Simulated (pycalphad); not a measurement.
Computed with pycalphad from the COST 507 light-alloy database (1999), at 1 atm. These are 1990s assessments: newer ones move some temperatures and phases. Diffusion is slow at the low end, where real alloys seldom reach equilibrium.

Molar enthalpy of Nb-1.09Ti (at.%) in equilibrium (SER reference):

| T (°C) | H (kJ/mol) | phases |
|---|---|---|
| 2727 | 117.92 | LIQUID |
| 2627 | 113.73 | LIQUID |
| 2527 | 109.55 | LIQUID |
| 2427 | 75.64 | BCC_A2 |
| 2327 | 71.62 | BCC_A2 |
| 2127 | 63.89 | BCC_A2 |
| 1927 | 56.56 | BCC_A2 |
| 1727 | 49.58 | BCC_A2 |
| 1527 | 42.92 | BCC_A2 |
| 1327 | 36.56 | BCC_A2 |
| 1127 | 30.45 | BCC_A2 |
| 927 | 24.57 | BCC_A2 |
| 727 | 18.89 | BCC_A2 |
| 527 | 13.37 | BCC_A2 |
| 327 | 8.00 | BCC_A2 |

Cooling from 2527 °C to 2427 °C, across the freezing range, releases 33.9 kJ/mol, or 367 J/g. The slope is 42 J/(mol K) in the liquid and 40 J/(mol K) just below the solidus, where it includes any heat of precipitation. Liquidus 2466 °C, solidus 2457 °C. Changes were sought between steps of 100 K, so a narrower field can be missed.

BCC_A2 is bcc.
